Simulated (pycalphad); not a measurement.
Source of the numbers: pycalphad with the COST 507 light-alloy database (1999); pressure 1 atm. These are 1990s assessments: newer ones move some temperatures and phases. Diffusion is slow at the low end, where real alloys seldom reach equilibrium.

**Mg-0.4543Li-10.85Al (wt.%): equilibrium cooling sequence**

```json
[
 {"T (K)": "863.9", "phases above": "liquid", "phases below": "hcp + liquid"},
 {"T (K)": "726.4", "phases above": "hcp + liquid", "phases below": "hcp"},
 {"T (K)": "640.5", "phases above": "hcp", "phases below": "ALMG_GAMMA + hcp"},
 {"T (K)": "549.0", "phases above": "ALMG_GAMMA + hcp", "phases below": "ALLI + ALMG_GAMMA + hcp"}
]
```

Changes were sought between steps of 20 K, so a narrower field can be missed.

Database names, with the compositions (at.%) that they take in these runs: ALMG_GAMMA: Mg 59 Al 41; ALLI: Al 51 Li 49.
